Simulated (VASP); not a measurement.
# NiTe2 with r2SCAN: from relaxation to properties, part 7 of 7

Aim: relax NiTe2 with r2SCAN, compute its properties on that cell and hold them against experiment. The start is a cell from a database of measured crystal structures.

VASP 6.6.1, plane waves and PAW; the level of theory is named at each step.

Still holding for the runs below: This run has no spin polarisation, although Ni can carry a moment. The k-mesh is coarse for a metal.

So far. Step 10 (Density of states (r2SCAN)): The finer mesh and the other smearing move the Fermi level by +0.11 eV from the 7×7×4 run, one measure of the sampling error in the zero of the bands above. Of the states within 0.3 eV of the Fermi level, the largest shares in the PAW spheres are Ni d 34 % and Te p 30 %. The rest lies in smaller channels or between the spheres. The relaxed cell has a = 3.853, c = 5.386 Å (conventional setting).

The database entry behind the starting cell is an old determination (1938), so it need not match the best structure at ambient conditions.

**12. Band structure (r2SCAN + SOC)**

This step: r2SCAN, spin-orbit coupling, no spin polarisation; plane waves and PAW (Ni, Te) (VASP 6.6.1).

The mesh alone shows little of the dispersion and can miss band extrema, so KPOINTS_OPT adds a path through the symmetry points after the self-consistent cycle. Spin-orbit coupling needs spinors and the noncollinear program, where each band holds one electron.

INCAR

```
SYSTEM = NiTe2
PREC = Accurate
ENCUT = 400
EDIFF = 1E-06
NELM = 100
ISMEAR = 0
SIGMA = 0.05
LREAL = .FALSE.
ALGO = Normal
METAGGA = R2SCAN
LASPH = .TRUE.
LNONCOLLINEAR = .TRUE.
MAGMOM = 0 0 -0 0 0 -0 0 0 -0
NBANDS = 34
GGA_COMPAT = .FALSE.
LSORBIT = .TRUE.
LORBMOM = .TRUE.
ISYM = -1
LMAXMIX = 4
LORBIT = 11
LWAVE = .FALSE.
LCHARG = .FALSE.
KPAR = 8
```

POSCAR

```
NiTe2
1.0
    3.8531728570      0.0000000000      0.0000000000
   -1.9265864285      3.3369455793      0.0000000000
    0.0000000000      0.0000000000      5.3857728492
Ni Te
1 2
Direct
    0.0000000000      0.0000000000      0.0000000000
    0.3333333333      0.6666666667      0.2424745446
    0.6666666667      0.3333333333      0.7575254554
```

KPOINTS

```
Automatic mesh
0
Gamma
6 6 4
0 0 0
```

KPOINTS_OPT

```
Line mode
16
Line-mode
Reciprocal
  0.00000000   0.00000000   0.00000000 GAMMA
  0.50000000   0.00000000   0.00000000 M

  0.50000000   0.00000000   0.00000000 M
  0.33333333   0.33333333   0.00000000 K

  0.33333333   0.33333333   0.00000000 K
  0.00000000   0.00000000   0.00000000 GAMMA

  0.00000000   0.00000000   0.00000000 GAMMA
  0.00000000   0.00000000   0.50000000 A

  0.00000000   0.00000000   0.50000000 A
  0.50000000   0.00000000   0.50000000 L

  0.50000000   0.00000000   0.50000000 L
  0.33333333   0.33333333   0.50000000 H

  0.33333333   0.33333333   0.50000000 H
  0.00000000   0.00000000   0.50000000 A

  0.50000000   0.00000000   0.50000000 L
  0.50000000   0.00000000   0.00000000 M

  0.33333333   0.33333333   0.00000000 K
  0.33333333   0.33333333   0.50000000 H
```

Potentials, in the order of the species: Ni and Te (PBE family, release 64).

Run with:

```console
> mpirun -np 8 vasp_ncl
```

Log:

```text
[... set-up lines as in an earlier step ...]
 entering main loop
       N       E                     dE             d eps       ncg     rms          rms(c)
DAV:   1     0.762085200348E+02    0.76209E+02   -0.75576E+03  9800   0.102E+03
DAV:   2    -0.563985356933E+02   -0.13261E+03   -0.12518E+03 10344   0.251E+02
DAV:   3    -0.674780106276E+02   -0.11079E+02   -0.10634E+02 11806   0.831E+01
DAV:   4    -0.678138466613E+02   -0.33584E+00   -0.33410E+00 11588   0.147E+01
DAV:   5    -0.678254259404E+02   -0.11579E-01   -0.11577E-01 13962   0.291E+00    0.142E+01
DAV:   6    -0.688003601783E+02   -0.97493E+00   -0.33406E+01 10798   0.124E+02    0.228E+01
DAV:   7    -0.638610517967E+02    0.49393E+01   -0.75050E+00 12256   0.717E+01    0.697E+00
DAV:   8    -0.637774284282E+02    0.83623E-01   -0.25806E+00 13454   0.336E+01    0.499E+00
DAV:   9    -0.636977393919E+02    0.79689E-01   -0.52144E-01 13288   0.117E+01    0.149E+00
DAV:  10    -0.636963109219E+02    0.14285E-02   -0.33093E-02 14734   0.249E+00    0.839E-01
DAV:  11    -0.636969233687E+02   -0.61245E-03   -0.35121E-03 14010   0.523E-01    0.497E-01
DAV:  12    -0.636970608371E+02   -0.13747E-03   -0.42983E-04 13154   0.277E-01    0.192E-01
DAV:  13    -0.636970452664E+02    0.15571E-04   -0.10829E-04 11598   0.131E-01    0.761E-02
DAV:  14    -0.636970218658E+02    0.23401E-04   -0.27723E-05 12700   0.118E-01    0.312E-02
DAV:  15    -0.636970247029E+02   -0.28371E-05   -0.22438E-05 14700   0.790E-02    0.225E-02
DAV:  16    -0.636970197856E+02    0.49173E-05   -0.66987E-06 13432   0.442E-02    0.204E-02
DAV:  17    -0.636970152906E+02    0.44950E-05   -0.77433E-06 13318   0.642E-02    0.158E-02
DAV:  18    -0.636970157746E+02   -0.48407E-06   -0.43077E-05 13488   0.577E-02    0.858E-03
DAV:  19    -0.636970162756E+02   -0.50099E-06   -0.10341E-05  9642   0.318E-02    0.247E-03
DAV:  20    -0.636970161945E+02    0.81122E-07   -0.44956E-07  5004   0.961E-03
   1 F= -.63697016E+02 E0= -.63694592E+02  d E =-.484893E-02  mag=     0.0001     0.0000     0.0007
 Start KPOINTS_OPT (optional k-point list driver)
k-point batch [1-144\144]
       N       E                     dE             ncg
DAV:   1     0.305928628633E+05   -0.34323E+05     9792
DAV:   2     0.118822438378E+05   -0.18711E+05    10536
DAV:   3     0.102870620663E+05   -0.15952E+04    11576
DAV:   4     0.102386430133E+05   -0.48419E+02    11498
DAV:   5     0.102369554391E+05   -0.16876E+01    13480
DAV:   6     0.102369168168E+05   -0.38622E-01    11946
DAV:   7     0.102369150685E+05   -0.17483E-02    14086
DAV:   8     0.102369150608E+05   -0.76939E-05     8482
DAV:   9     0.102369150602E+05   -0.54180E-06     7096
```

Run time: 5.9 min. Hardware: 8 MPI ranks of AMD EPYC 9R45, shared host; peak memory 5.8 GiB.

OUTCAR, selected parts (step 12):

```text
   k-points           NKPTS =    144   k-points in BZ     NKDIM =    144   number of bands    NBANDS=     34

   NELECT =      22.0000    total number of electrons

 E-fermi :   7.9131

 k-point     1 :       0.0000    0.0000    0.0000
  band No.  band energies     occupation
    ...
     14       5.4771      1.00000
     15       5.9539      1.00000
     16       5.9545      1.00000
     17       7.5960      1.00000
     18       7.5960      1.00000
     19       8.3726      0.00000
     20       8.3726      0.00000
     21       8.6943      0.00000
     22       8.6948      0.00000
     23       9.0637      0.00000
    ...

  Total       -0.0111319     -0.0111566      0.2011130     -0.0000260     -0.0000031      0.0000082
  in kB       -0.2575512     -0.2581222      4.6530209     -0.0006017     -0.0000717      0.0001906
  external PRESSURE =       1.3791159 kB  Pullay stress =       0.0000000 kB

 POSITION                                       TOTAL-FORCE (eV/Angst)
 -----------------------------------------------------------------------------------
      0.00000      0.00000      0.00000        -0.000000      0.000000     -0.000000
     -0.00000      2.22463      1.30591         0.000001     -0.000000      0.056078
      1.92659      1.11232      4.07986        -0.000001      0.000000     -0.056078
 -----------------------------------------------------------------------------------
    total drift:                               -0.000000      0.000000      0.000000

  FREE ENERGIE OF THE ION-ELECTRON SYSTEM (eV)
  ---------------------------------------------------
  free  energy   TOTEN  =       -63.6970161945 eV

  energy  without entropy=      -63.6921672654  energy(sigma->0) =      -63.69459173

 orbital moment (x)

 # of ion     p       d       tot
 ----------------------------------------
  1         0.000   0.000   0.000
  2        -0.000  -0.000  -0.000
  3        -0.000  -0.000  -0.000
 ----------------------------------------
           -0.000   0.000   0.000

 orbital moment (y)

 orbital moment (z)

 Spin-Orbit-Coupling matrix elements
 Ion:    1  E_soc:     -0.0111545
 Ion:    2  E_soc:     -0.2187535
 Ion:    3  E_soc:     -0.2187535

 magnetization (x)
# of ion       s       p       d       tot
------------------------------------------
    1       -0.000  -0.000   0.000   0.000
    2        0.000   0.000  -0.000   0.000
    3        0.000   0.000  -0.000   0.000
--------------------------------------------------
tot          0.000   0.000   0.000   0.000

 magnetization (y)
# of ion       s       p       d       tot
------------------------------------------
    1       -0.000  -0.000   0.000   0.000
    2        0.000   0.000  -0.000   0.000
    3        0.000   0.000  -0.000   0.000
--------------------------------------------------
tot          0.000   0.000   0.000   0.000

 magnetization (z)
# of ion       s       p       d       tot
------------------------------------------
    1        0.000  -0.000   0.001   0.001
    2        0.000   0.000   0.000   0.000
    3        0.000   0.000   0.000   0.000
--------------------------------------------------
tot          0.000   0.000   0.001   0.001

[... 4 parts as in an earlier step ...]

[... 9 further parts left out ...]
```

Numbers from this step:

```yaml
scf_cycles: 20
bands: 34
irreducible_k_points: 144
free_energy_toten: -63.6970 eV
energy_at_zero_smearing: -63.6946 eV
fermi_energy: 7.913 eV
pressure: 0.1379 GPa
moment_of_the_cell_from_the_last_line_of_the_log: -6.90e-6, -1.91e-5, 6.35e-4 μB
```

On-site spin-orbit energy by atom:

| atom | on-site spin-orbit energy (eV) |
| --- | --- |
| Ni1 | -0.011 |
| Te2 | -0.219 |
| Te3 | -0.219 |

Electronic bands along the path, in eV, zero at the Fermi level; # counts the bands kept in this run:

| point | #15 | #16 | #17 | #18 | #19 | #20 | #21 | #22 |
| --- | --- | --- | --- | --- | --- | --- | --- | --- |
| Γ | 0.46 | 0.46 | 0.78 | 0.78 | 1.15 | 1.15 | 2.23 | 2.23 |
| 0.53 of the way | -1.56 | -1.56 | -0.76 | -0.76 | 1.16 | 1.16 | 1.88 | 1.88 |
| M | -2.26 | -2.26 | -1.95 | -1.95 | 0.00 | 0.00 | 1.91 | 1.91 |
| 0.53 of the way | -2.17 | -2.17 | -1.52 | -1.52 | -0.20 | -0.20 | 0.53 | 0.53 |
| K | -1.79 | -1.79 | -1.68 | -1.68 | -0.43 | -0.43 | -0.35 | -0.35 |
| 0.47 of the way | -1.93 | -1.93 | -0.09 | -0.09 | 0.42 | 0.42 | 1.29 | 1.29 |
| Γ | 0.46 | 0.46 | 0.78 | 0.78 | 1.15 | 1.15 | 2.23 | 2.23 |
| 0.47 of the way | 0.21 | 0.21 | 0.87 | 0.87 | 1.25 | 1.25 | 1.48 | 1.48 |
| A | -0.55 | -0.55 | 0.00 | 0.00 | 1.38 | 1.38 | 1.80 | 1.80 |
| 0.47 of the way | -1.09 | -1.09 | -0.64 | -0.64 | 0.41 | 0.41 | 0.88 | 0.88 |
| L | -2.18 | -2.18 | -0.60 | -0.60 | 0.47 | 0.47 | 1.14 | 1.14 |
| 0.53 of the way | -2.01 | -2.01 | -1.78 | -1.78 | 1.36 | 1.36 | 1.82 | 1.82 |
| H | -2.05 | -2.05 | -2.01 | -2.01 | 1.80 | 1.80 | 2.04 | 2.04 |
| 0.47 of the way | -1.54 | -1.54 | -1.25 | -1.25 | 0.62 | 0.62 | 1.18 | 1.18 |
| A | -0.55 | -0.55 | 0.00 | 0.00 | 1.38 | 1.38 | 1.80 | 1.80 |
| jump to L | -2.18 | -2.18 | -0.60 | -0.60 | 0.47 | 0.47 | 1.14 | 1.14 |
| 0.47 of the way | -2.23 | -2.23 | -1.42 | -1.42 | 0.81 | 0.81 | 1.21 | 1.21 |
| M | -2.26 | -2.26 | -1.95 | -1.95 | 0.00 | 0.00 | 1.91 | 1.91 |
| jump to K | -1.79 | -1.79 | -1.68 | -1.68 | -0.43 | -0.43 | -0.35 | -0.35 |
| 0.53 of the way | -1.96 | -1.96 | -1.90 | -1.90 | 0.71 | 0.71 | 0.87 | 0.87 |
| H | -2.05 | -2.05 | -2.01 | -2.01 | 1.80 | 1.80 | 2.04 | 2.04 |

Of the projections kept (Ni, Te), the largest for each band there, as a share of the weight inside these atoms' spheres; weight between the spheres isn't counted:

| point | #15 | #16 | #17 | #18 | #19 | #20 | #21 | #22 |
| --- | --- | --- | --- | --- | --- | --- | --- | --- |
| Γ | Te 0.84 | Te 0.84 | Ni 0.53 | Ni 0.53 | Te 0.53 | Te 0.53 | Te 0.98 | Te 0.98 |
| M | Ni 0.99 | Ni 0.99 | Ni 0.88 | Ni 0.88 | Ni 0.68 | Ni 0.68 | Te 0.61 | Te 0.61 |
| K | Ni 0.81 | Ni 0.81 | Ni 0.82 | Ni 0.82 | Ni 0.75 | Ni 0.75 | Ni 0.73 | Ni 0.73 |
| Γ | Te 0.84 | Te 0.84 | Ni 0.53 | Ni 0.53 | Te 0.53 | Te 0.53 | Te 0.98 | Te 0.98 |
| A | Te 0.89 | Te 0.89 | Te 0.88 | Te 0.88 | Te 0.51 | Te 0.51 | Te 0.56 | Te 0.56 |
| L | Ni 0.97 | Ni 0.97 | Te 0.87 | Te 0.87 | Ni 0.54 | Ni 0.54 | Ni 0.53 | Ni 0.53 |

Force by atom:

| atom | x (eV/Å) | y (eV/Å) | z (eV/Å) | size |
| --- | --- | --- | --- | --- |
| Ni1 | 0.0000 | 0.0000 | 0.0000 | 0.0000 |
| Te2 | 0.0000 | 0.0000 | 0.0561 | 0.0561 |
| Te3 | 0.0000 | 0.0000 | -0.0561 | 0.0561 |

There is no gap at this level.

**13. What came out**

* relaxed volume: 23.08 Å³/atom
* relaxed conventional cell a, b, c: 3.853, 3.853, 5.386 Å; angles 90.0, 90.0, 120.0°
* space group after relaxing, within 0.02 Å: P-3m1 (No. 164)
* moment of the cell: 0 μB
* band gap: none, a metal
* DOS at the Fermi level: 1.48 states/eV/cell
* highest zone-centre mode: 224 cm⁻¹
* band gap (r2SCAN + SOC): none, a metal

What this shows: With r2SCAN, NiTe2 relaxes to 23.08 Å³/atom in space group P-3m1 (held by the symmetry of the run) and comes out as a metal. Against the listed cell the volume lies +0.6 % (a -0.4 %, c +1.5 %). At r2SCAN the magnetic starts gave no state below the non-magnetic one; other levels were not tested for magnetism. Band structure (r2SCAN): Of the bands kept, 5 cross the Fermi level on this path. Vibrations at Γ (r2SCAN): The highest mode in this list at Γ, 224.2 cm⁻¹, is mostly motion of Ni (82 % of the kinetic energy). Band structure (r2SCAN + SOC): Of the bands kept, 8 cross the Fermi level on this path (spinor bands, one electron each). The k-sampling is coarse for a metal, so the Fermi level, pressures and the shape of the cell carry errors. Modes at Γ alone can't show that the crystal is stable at other wave vectors. The bonds form layers, and without a dispersion term the spacing between them, and what depends on it, is unreliable. No search among competing phases was made, and a listed structure need not be the one stable at ambient conditions. All values are for a static lattice at zero temperature.

Comparison with the measured values:

```
                                    quantity                         measured  r2SCAN, zero-moment start
                      lattice constant a (Å)                            3.855             3.853 (-0.0 %)
Raman mode, Eg (tentative assignment) (cm⁻¹)                               76                80 (+5.4 %)
                      lattice constant c (Å)  not in our table of this source                      5.386
```

Measured values from arxiv:1808.07610 (2018).

How well it matches: The lattice constant a matches within 0.05 %. The Raman mode is off by +5.4 %. The magnetic state of these runs (no moments) need not be that of the sample, so the match is not graded. For lattice constants and Raman mode the calculation has a static lattice, without zero-point motion or thermal expansion (measured at up to 300 K).

[Lines on the potential files, build, host, timing and source positions are cut from VASP's logs without a mark.]

[Logs are printed without paths, hosts, clocks, repeated set-up lines and the standing remarks that a program may print on its own settings, such as how far it seeks lower states.]

[Hosts, paths, dates, database ids (printed as entryN), source tags and the programs' standing remarks are cut or masked in the printed files.]

[A measured line is paired with the nearest computed mode of its activity, which favours agreement.]

[In band tables of VASP the shares of atoms and orbitals are scaled to a sum of 1 inside the atoms' spheres.]
